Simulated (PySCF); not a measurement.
HfOCl2, SMILES [Cl][Hf]([Cl])=[O], multiplicity 1.

The structure is a stationary point at B3LYP-D3(BJ)/def2-SVP. The multiplicity is an assumed one; other spin states were not compared. The def2 effective core potentials stand for the cores of Hf; spin–orbit coupling is left out.

Method: PBE/def2-TZVPD (PySCF).

Symmetry labels are those of the subgroup Cs that the program uses (full group Cs).

Computed valence orbital energies around the gap with their symmetry:
```tsv
orbital	symmetry	energy (eV)
HOMO−7	A"	-9.17
HOMO−6	A'	-8.64
HOMO−5	A"	-8.55
HOMO−4	A'	-8.45
HOMO−3	A"	-8.16
HOMO−2	A'	-7.97
HOMO−1	A'	-7.48
HOMO	A"	-7.37
LUMO	A'	-4.35
LUMO+1	A"	-3.05
LUMO+2	A'	-2.17
LUMO+3	A'	-1.22
```
